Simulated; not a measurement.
# Se on Rh(111): change of the work function, part 3 of 4

Aim: the work function of Rh(111) at several coverages of Se (fcc site), and the dipole that each adsorbate carries.

Plane-wave DFT, PBE, built-in PAW.

So far, work function, upper face (eV): step 2 (the clean slab) 5.17; step 3 (37 atoms, coverage 0.111 ML, cell 3x3) 4.99.

**4. Adsorbate added, k-mesh 6×6×1, coverage 0.25 ML**

System of this step: Se/Rh(111). The cell holds 17 atoms: 16 Rh and 1 Se. Cell: a = 5.374 Å, b = 5.374 Å, c = 26.782 Å, α = 90.0°, β = 90.0°, γ = 60.0°. Vacuum lies along c.

Another coverage, to see how the dipoles act on each other as their distance changes.

input.yaml reads:

```yaml
crystal:
  lattice:
    - [5.374011537, -1.0e-10, 0.0]
    - [2.6870057685, 4.6540305112, 0.0]
    - [0.0, 0.0, 26.7819262511]
  atoms:
    - { symbol: Rh, position: [0.0, 0.0, 0.3360475238] }
    - { symbol: Rh, position: [0.1666666667, 0.1666666667, 0.4179658669] }
    - { symbol: Rh, position: [0.3333333333, 0.3333333333, 0.4997432943] }
    - { symbol: Rh, position: [0.0, 0.0, 0.581504494] }
    - { symbol: Rh, position: [0.0, 0.5, 0.3360475238] }
    - { symbol: Rh, position: [0.1666666667, 0.6666666667, 0.4179658669] }
    - { symbol: Rh, position: [0.3333333333, 0.8333333333, 0.4997432943] }
    - { symbol: Rh, position: [0.0, 0.5, 0.581504494] }
    - { symbol: Rh, position: [0.5, 0.0, 0.3360475238] }
    - { symbol: Rh, position: [0.6666666667, 0.1666666667, 0.4179658669] }
    - { symbol: Rh, position: [0.8333333333, 0.3333333333, 0.4997432943] }
    - { symbol: Rh, position: [0.5, 0.0, 0.581504494] }
    - { symbol: Rh, position: [0.5, 0.5, 0.3360475238] }
    - { symbol: Rh, position: [0.6666666667, 0.6666666667, 0.4179658669] }
    - { symbol: Rh, position: [0.8333333333, 0.8333333333, 0.4997432943] }
    - { symbol: Rh, position: [0.5, 0.5, 0.581504494] }
    - { symbol: Se, position: [0.1666666667, 0.1666666667, 0.6639524762] }
kpoints:
  mp_grid: { grid: [6, 6, 1] }
hamiltonian:
  xc: pbe
scf:
  occupations: { method: fermi_dirac, width: 0.1 }
  convergence: { dr2_threshold: 1.0e-08 }
efield:
  axis: 3
  dipole_correction: true
  ramp_position: 0.97
  ramp_width: 0.06
relax:
  f_tol: 0.02
  max_steps: 60
  constraints: [{ sites: [0, 1, 4, 5, 8, 9, 12, 13] }]
output:
  dos: { projected: true, e_range: [-8, 4] }
  write_potential: true
  write_density: true
  volumetric_format: npy
  elf: true
```

Launch:

```console
$ dft run input.yaml --threads 4 --pin off --max-ram 16384MiB --backend cpu --events-out ev --progress --plain --runs-dir out
```

Numbers of over 12 decimals in the logs are rounded to 6 here.

Output:

```text
[...]
Crystal: 17 atoms, lattice volume = 669.838 Å³
Basis set: ecut = 420 eV, 13031 PW (Γ), exchange–correlation on 72×72×360 points (8 copies of the dense FFT grid, shifted against one another)
Bands: 173, of which v1, the nominal top of the filled ones, is band 144 counted from 1 (143 counted from 0)
Symmetry: 6 space group operations
[...]
k-points: 7 of 36 (time reversal used)
[...]
SCF iter   1: F=—  HF=-107910.837413 eV  |F-HF|=—  |Δ(HF+E_count)|=         —  Δρ=6.71e-3  dr2=3.53e0  ethr=1.77e-3  p=0.036 e·Å  D=9.84e-3 V/Å  ΔV_dip=-0.26 eV  dr2_dipole=1.43e0  V_vac-E_F(+/−)=4.79/5.05 eV  ⟨swp⟩=8.1  Hψ=5476  notcnv=0  defer=19
[...]
SCF iter  10: F=-107910.819639 eV  HF=-107910.819639 eV  |F-HF|=5.16e-8  |Δ(HF+E_count)|=   1.13e-7  Δρ=7.31e-7  dr2=5.84e-9  ethr=3.47e-12  p=-0.003 e·Å  D=-7.69e-4 V/Å  ΔV_dip=0.02 eV  dr2_dipole=3.68e-11  V_vac-E_F(+/−)=5.17/5.15 eV  ⟨swp⟩=16.1  Hψ=8981  notcnv=0
SCF 1 converged in 10 iterations: F = -107910.819639 eV  dr2 = 5.84e-9
[...]
relax step   1: F+E_penalty+E_count = -107910.81963947 eV  Δ(F+E_penalty+E_count) = +0.000e0 eV  max|allowed force component| = 2.985e0 eV/Å  Δτ_max = 0.0000 Å  (10 SCF iters, accepted)
[...]
SCF iter   1: F=—  HF=-107911.409289 eV  |F-HF|=—  |Δ(HF+E_count)|=         —  Δρ=5.47e-3  dr2=4.31e-1  ethr=1.26e-4  p=-0.003 e·Å  D=-7.69e-4 V/Å  ΔV_dip=0.02 eV  dr2_dipole=6.94e-3  V_vac-E_F(+/−)=5.18/5.16 eV  ⟨swp⟩=2.0  Hψ=4190  notcnv=0  defer=44
[...]
eigensolver tolerance schedule calibrated: the retry pair's looser diagonalisation under-reported the residual by θ = 0.16 (0.12/decade); ethr = c·dr2/N_el runs at the constant in force after the calibration composes with the one it found (an armed cap, an earlier calibration), c = 7.5e-2
[...]
SCF iter   2: F=—  HF=-107911.388243 eV  |F-HF|=—  |Δ(HF+E_count)|=   2.10e-2  Δρ=2.41e-3  dr2=4.89e-2  ethr=1.12e-4  p=0.038 e·Å  D=1.03e-2 V/Å  ΔV_dip=-0.28 eV  dr2_dipole=2.16e-3  V_vac-E_F(+/−)=4.88/5.16 eV  ⟨swp⟩=2.1  Hψ=1840  notcnv=0  defer=44
[...]
SCF iter  10: F=-107911.379779 eV  HF=-107911.379779 eV  |F-HF|=3.14e-8  |Δ(HF+E_count)|=   7.00e-8  Δρ=7.25e-7  dr2=7.36e-9  ethr=2.60e-12  p=0.031 e·Å  D=8.25e-3 V/Å  ΔV_dip=-0.22 eV  dr2_dipole=5.17e-10  V_vac-E_F(+/−)=4.94/5.16 eV  ⟨swp⟩=14.4  Hψ=8586  notcnv=0
SCF 2 converged in 10 iterations: F = -107911.379779 eV  dr2 = 7.36e-9
relax step   2: F+E_penalty+E_count = -107911.37977925 eV  Δ(F+E_penalty+E_count) = -5.601e-1 eV  max|allowed force component| = 1.487e0 eV/Å  Δτ_max = 0.1950 Å  (10 SCF iters, accepted)
SCF iter   1: F=—  HF=-107911.505225 eV  |F-HF|=—  |Δ(HF+E_count)|=         —  Δρ=4.26e-3  dr2=1.34e-1  ethr=1.34e-3  p=0.031 e·Å  D=8.25e-3 V/Å  ΔV_dip=-0.22 eV  dr2_dipole=6.39e-4  V_vac-E_F(+/−)=4.94/5.17 eV  ⟨swp⟩=4.0  Hψ=2469  notcnv=0  defer=44
[...]
SCF iter  10: F=-107911.483970 eV  HF=-107911.483970 eV  |F-HF|=1.50e-8  |Δ(HF+E_count)|=   9.72e-8  Δρ=5.09e-7  dr2=4.51e-9  ethr=3.47e-12  p=0.046 e·Å  D=1.23e-2 V/Å  ΔV_dip=-0.33 eV  dr2_dipole=4.38e-10  V_vac-E_F(+/−)=4.84/5.17 eV  ⟨swp⟩=14.7  Hψ=8651  notcnv=0
SCF 3 converged in 10 iterations: F = -107911.483970 eV  dr2 = 4.51e-9
relax step   3: F+E_penalty+E_count = -107911.48397015 eV  Δ(F+E_penalty+E_count) = -1.042e-1 eV  max|allowed force component| = 5.800e-1 eV/Å  Δτ_max = 0.1944 Å  (10 SCF iters, accepted)
[...]
relax step   4: F+E_penalty+E_count = -107911.49691473 eV  Δ(F+E_penalty+E_count) = -1.294e-2 eV  max|allowed force component| = 3.676e-2 eV/Å  Δτ_max = 0.0546 Å  (9 SCF iters, accepted)
SCF iter   1: F=—  HF=-107911.496883 eV  |F-HF|=—  |Δ(HF+E_count)|=         —  Δρ=6.77e-4  dr2=7.57e-3  ethr=6.34e-6  p=0.044 e·Å  D=1.18e-2 V/Å  ΔV_dip=-0.32 eV  dr2_dipole=2.17e-3  V_vac-E_F(+/−)=4.85/5.16 eV  ⟨swp⟩=2.1  Hψ=2133  notcnv=0  defer=38
[...]
SCF iter   8: F=-107911.497301 eV  HF=-107911.497301 eV  |F-HF|=4.14e-8  |Δ(HF+E_count)|=   4.47e-8  Δρ=5.58e-7  dr2=2.51e-9  ethr=3.47e-12  p=0.043 e·Å  D=1.17e-2 V/Å  ΔV_dip=-0.31 eV  dr2_dipole=2.57e-13  V_vac-E_F(+/−)=4.85/5.16 eV  ⟨swp⟩=12.3  Hψ=8367  notcnv=0
SCF 5 converged in 8 iterations: F = -107911.497301 eV  dr2 = 2.51e-9
relax step   5: F+E_penalty+E_count = -107911.49730108 eV  Δ(F+E_penalty+E_count) = -3.864e-4 eV  max|allowed force component| = 1.261e-2 eV/Å  Δτ_max = 0.0070 Å  (8 SCF iters, accepted)
[...]
SCF converged after 8 iterations
Free energy (F): -107911.497301 eV
[...]
Internal energy: -107910.651124 eV  (E = F + TS)
E sigma→0 (E₀):  -107911.074212 eV
Entropy (-TS):   -0.846177 eV (-49.775 meV/atom)
Fermi energy:    4.469739 eV
Dipole field:    D = 0.011660 V/Å  (p = 0.043163 e·Å, saw-weighted, corrected)
Work function:   Φ+ = 4.8519 eV   Φ− = 5.1642 eV
[...]
--- Forces (eV/Å), atoms counted from 1 ---
  atom   1  Rh    -0.02978542    -0.01719662     0.06512645
  atom   2  Rh     0.00000000    -0.00000000     0.08653311
  atom   3  Rh     0.00093924     0.00054227    -0.00083532
  atom   4  Rh     0.01091682     0.00630283     0.00551831
  atom   5  Rh     0.00000000     0.03439324     0.06512645
  atom   6  Rh     0.00208726    -0.00120508    -0.13655473
  atom   7  Rh    -0.00000000    -0.00108454    -0.00083532
  atom   8  Rh    -0.00000000    -0.01260566     0.00551831
  atom   9  Rh     0.02978542    -0.01719662     0.06512645
  atom  10  Rh     0.00000000     0.00241016    -0.13655473
  atom  11  Rh    -0.00093924     0.00054227    -0.00083532
  atom  12  Rh    -0.01091682     0.00630283     0.00551831
  atom  13  Rh    -0.00000000     0.00000000     0.13055816
  atom  14  Rh    -0.00208726    -0.00120508    -0.13655473
  atom  15  Rh     0.00000000     0.00000000    -0.01083246
  atom  16  Rh    -0.00000000     0.00000000    -0.00058599
  atom  17  Se    -0.00000000     0.00000000    -0.00547635
  max |Σ_I F_I| component: 3.94e-5 eV/Å
--- Band table (eV; the first three rows and the last of 7) ---
  k-point 0: bands = [... 140 lower, 4.8883, 4.8883, 5.0408, 5.0408, 5.0799, 5.1028, 5.1028, 5.2103, ... 25 higher]
  k-point 1: bands = [... 140 lower, 4.6783, 4.6994, 4.7657, 4.8193, 4.8548, 4.8774, 4.8958, 5.0211, ... 25 higher]
  k-point 2: bands = [... 140 lower, 4.1179, 4.2070, 4.2288, 4.3313, 4.3944, 4.4022, 4.4836, 4.5592, ... 25 higher]
  k-point 6: bands = [... 140 lower, 4.1398, 4.2116, 4.2322, 4.2734, 4.4832, 4.5159, 4.5498, 4.5585, ... 25 higher]
--- Relaxed structure (5 steps of the walk, 5 accepted, 0 SCFs on fresh bases) ---
  F+E_penalty+E_count = -107911.49730108 eV   max|allowed force component| = 1.261e-2 eV/Å
  atoms:
[...]
- { symbol: Rh, position: [0.166667, 0.166667, 0.417966] }
    - { symbol: Rh, position: [0.333483, 0.333483, 0.500163] }
    - { symbol: Rh, position: [-0.00312965, -0.00312965, 0.583257] }
    - { symbol: Rh, position: [5.551115123125783e-17, 0.500000, 0.336048] }
    - { symbol: Rh, position: [0.166667, 0.666667, 0.417966] }
    - { symbol: Rh, position: [0.333483, 0.833034, 0.500163] }
    - { symbol: Rh, position: [-0.00312965, 0.506259, 0.583257] }
    - { symbol: Rh, position: [0.500000, -1.7959490104895715e-17, 0.336048] }
    - { symbol: Rh, position: [0.666667, 0.166667, 0.417966] }
    - { symbol: Rh, position: [0.833034, 0.333483, 0.500163] }
    - { symbol: Rh, position: [0.506259, -0.00312965, 0.583257] }
    - { symbol: Rh, position: [0.500000, 0.500000, 0.336048] }
    - { symbol: Rh, position: [0.666667, 0.666667, 0.417966] }
    - { symbol: Rh, position: [0.833333, 0.833333, 0.500058] }
    - { symbol: Rh, position: [0.500000, 0.500000, 0.582132] }
    - { symbol: Se, position: [0.166667, 0.166667, 0.651273] }
```

Wall time 2.1 min (4 threads of Arm Neoverse V1, shared host); peak memory 2.8 GiB.

Step by step:

| step | energy less that of the first step (eV) | largest force component (eV/Å) |
| --- | --- | --- |
| 1 | 0.0000 | 2.9849 |
| 2 | -0.5601 | 1.4870 |
| 3 | -0.6643 | 0.5800 |
| 4 | -0.6773 | 0.0368 |
| 5 | -0.6777 | 0.0126 |

Forces are held to the 6 operations that the run works with; a distortion that breaks them can't arise in this run.

The atoms that moved most (Å):

| atom | dx | dy | dz | length |
| --- | --- | --- | --- | --- |
| Se17 | 0.000 | 0.000 | -0.340 | 0.340 |
| Rh4 | -0.025 | -0.015 | 0.047 | 0.055 |
| Rh12 | 0.025 | -0.015 | 0.047 | 0.055 |
| Rh8 | 0.000 | 0.029 | 0.047 | 0.055 |
| Rh16 | 0.000 | 0.000 | 0.017 | 0.017 |
| Rh7 | 0.000 | -0.001 | 0.011 | 0.011 |
| Rh3 | 0.001 | 0.001 | 0.011 | 0.011 |
| Rh11 | -0.001 | 0.001 | 0.011 | 0.011 |

The relaxed structure:

```
Rh Se
1.0
     5.37401    0.00000    0.00000
     2.68701    4.65403    0.00000
     0.00000    0.00000   26.78193
Rh Se
16 1
Direct
  0.00000 0.00000 0.33605
  0.16667 0.16667 0.41797
  0.33348 0.33348 0.50016
  0.99687 0.99687 0.58326
  0.00000 0.50000 0.33605
  0.16667 0.66667 0.41797
  0.33348 0.83303 0.50016
  0.99687 0.50626 0.58326
  0.50000 0.00000 0.33605
  0.66667 0.16667 0.41797
  0.83303 0.33348 0.50016
  0.50626 0.99687 0.58326
  0.50000 0.50000 0.33605
  0.66667 0.66667 0.41797
  0.83333 0.83333 0.50006
  0.50000 0.50000 0.58213
  0.16667 0.16667 0.65127
```

This step gave:

```yaml
energy_at_zero_smearing: -107911.0742 eV
work_function_upper_face: 4.852 eV
work_function_lower_face: 5.164 eV
dipole_along_the_normal: 0.04316 e·Å
step_between_the_vacuum_levels: -0.3123 eV
```

The density of states has structure finer than the step of the table below, so its rows give means over 0.25 eV, whole bins alone (the curve runs from -8 to 1.98 eV). Peaks (eV: height): -5.320: 49.6, -3.910: 45.7, -2.740: 49.5, -2.560: 54.5, -2.350: 47.2, -1.590: 62.8, 0.090: 57.4.

The density of states by energy, zero at the Fermi level; means over each step:

energy (eV), density of states (states/eV a cell) and a bar:
```
    -7.75        0.0 
    -7.50        0.0 
    -7.25        0.8 #
    -7.00        0.9 #
    -6.75        1.0 #
    -6.50        1.1 #
    -6.25        1.8 #
    -6.00        5.0 ####
    -5.75       11.4 #########
    -5.50       21.7 ##################
    -5.25       29.0 ########################
    -5.00       28.5 #######################
    -4.75       22.7 ###################
    -4.50       28.2 #######################
    -4.25       20.8 #################
    -4.00       19.1 ################
    -3.75       23.4 ###################
    -3.50       20.1 #################
    -3.25       22.2 ##################
    -3.00       27.9 #######################
    -2.75       33.2 ###########################
    -2.50       36.5 ##############################
    -2.25       28.3 #######################
    -2.00       23.6 ###################
    -1.75       19.3 ################
    -1.50       28.9 ########################
    -1.25       20.6 #################
    -1.00       25.8 #####################
    -0.75       26.1 #####################
    -0.50       25.3 #####################
    -0.25       23.0 ###################
     0.00       30.8 #########################
     0.25       28.9 ########################
     0.50       28.7 ########################
     0.75       20.7 #################
     1.00        8.7 #######
     1.25        3.5 ###
     1.50        6.6 #####
     1.75        3.6 ###
```

Projected DOS per atom over height of the atomic layer and energy from the Fermi level. Layers: Rh4 Rh4 Rh4 Rh4 Se from below.

Ten even steps from '_' (0.00 states/eV) to '@' (2.38 states/eV), each cell a mean:
```
....____..
____......
------====
##%%%%++..
##++++**::
##++++##..
%%==++##..
##++++**::
##====**::
@@**####--
%%%%####..
++******--
==++**++++
======++--
****++**==
==@@%%++--
::####--::
__..::....
__________
__________
__________
__________
```
Columns: height of the atomic layer (Å) from 9 to 17.4 (not evenly spaced); rows upwards: energy from the Fermi level (eV) from -7.96 to 1.95.

Electrostatic potential energy in the ca plane at fractional y = 0.167, with atoms of Rh and Se within 0.2 Å of it. With pseudopotentials it is smooth inside the atoms' cores, unlike the true potential.

Ten even steps from '0' (-52 eV) to '9' (9 eV), each cell a mean:
```
64478998899874468875468988999999999999999999
74578988889874468875468999999999999999999999
87789853368987789987789999999999999999999999
99999610017998899999899999999999999999999999
99998600006999999999999999999999999999999999
98899710027998899998899999999999999999999999
86689864468987789987679999999999999999999999
64478988889874468875468999999999999999999999
74578988889874468875578888899999999999999999
87789853368987789987788766689999999999999999
99999610017998899999887577679999999999999999
99998500006999999999987678669999999999999999
98899710027998899998887567679999999999999999
86689864468987789987778766789999999999999999
```
Columns run along c (16.0 Å, from fractional 0.32 to 0.92 of the cell; values clipped at the 3rd and 97th percentile), rows up along a (5.4 Å). Atoms in or near the plane, at fractional coordinates: Rh at (0.42, 0.17), Rh at (0.42, 0.67), Se at (0.65, 0.17).

Valence density in the ca plane at fractional y = 0.167, with atoms of Rh and Se within 0.2 Å of it. It is the smooth field of the valence electrons, not physical close to the nuclei.

Ten steps, logarithmic in the rise over the least value, from '0' (0 e/Å³) to '9' (29 e/Å³), each cell a mean:
```
34421111111124431123431111100000000000000000
24321112211124431123431100000000000000000000
22221135431122221112221000000000000000000000
11111357752111111111110000000000000000000000
11111368863111111111110000000000000000000000
11111257752111111111110000000000000000000000
23321134431122221123321000000000000000000000
34421112211124431123431100000000000000000000
24321112211124421123321111100000000000000000
22221135432122221112222234310000000000000000
11111257752111111111112478521000000000000000
11111368863111110011112599731000000000000000
11111257752111111111112477521000000000000000
23321134431122221122222233210000000000000000
```
Columns run along c (16.0 Å, from fractional 0.32 to 0.92 of the cell), rows up along a (5.4 Å). Atoms in or near the plane, at fractional coordinates: Rh at (0.42, 0.17), Rh at (0.42, 0.67), Se at (0.65, 0.17).

ELF in the ca plane at fractional y = 0.167, with atoms of Rh and Se within 0.2 Å of it. It is the smooth field of the valence electrons, not physical close to the nuclei.

Values, 8 rows by 16 columns, each cell a mean:
```
0.39 0.27 0.24 0.24 0.31 0.34 0.27 0.38 0.35 0.57 0.35 0.05 0.00 0.00 0.00 0.00
0.27 0.23 0.43 0.37 0.26 0.26 0.22 0.27 0.19 0.12 0.05 0.01 0.00 0.00 0.00 0.00
0.27 0.25 0.66 0.55 0.26 0.23 0.20 0.27 0.19 0.03 0.00 0.00 0.00 0.00 0.00 0.00
0.27 0.24 0.44 0.38 0.25 0.24 0.23 0.28 0.19 0.11 0.04 0.01 0.00 0.00 0.00 0.00
0.39 0.27 0.24 0.24 0.31 0.34 0.27 0.38 0.34 0.55 0.34 0.05 0.00 0.00 0.00 0.00
0.27 0.23 0.43 0.37 0.25 0.25 0.22 0.25 0.58 0.76 0.69 0.15 0.01 0.00 0.00 0.00
0.27 0.25 0.66 0.55 0.25 0.22 0.19 0.27 0.52 0.54 0.78 0.21 0.01 0.00 0.00 0.00
0.27 0.24 0.45 0.38 0.25 0.24 0.22 0.25 0.59 0.75 0.70 0.16 0.01 0.00 0.00 0.00
```
Columns run along c (16.0 Å, from fractional 0.32 to 0.92 of the cell), rows up along a (5.4 Å). Atoms in or near the plane, at fractional coordinates: Rh at (0.42, 0.17), Rh at (0.42, 0.67), Se at (0.65, 0.17).

The relaxation took 5 steps and lowered the energy by 0.68 eV; the largest force on the free atoms ends at 0.013 eV/Å.

By hand: a sheet of dipoles makes a step −p/(ε₀A) in the electron's potential. With e/ε₀ = 180.95 V·Å, p = 0.04316 e·Å and A = 25.01 Å², that is −180.95 × (0.04316) / 25.01 = -0.312 eV, and the two vacuum levels of the run differ by -0.312 eV.

The covered face has 4.85 eV, -0.32 eV against the clean one; the bare back face has moved by -0.00 eV, a measure of how thin the slab is.

[end of part 3 of 4]

[Logs are printed without paths, hosts, clocks, repeated set-up lines and the standing remarks that a program may print on its own settings, such as how far it seeks lower states.]

[Hosts, paths, dates, database ids (printed as entryN), source tags and the programs' standing remarks are cut or masked in the printed files.]

[Maps of the electrostatic potential energy from the program leave out the sawtooth potential of an applied field or a dipole correction, so their vacuum need not be flat; planar profiles and work functions include it.]

[The density of states shown here was stored with 400 of the rows of the run's finer table, so its peaks can read low, often by over a quarter, or be missed, and its means over a window can be off by a tenth or more.]
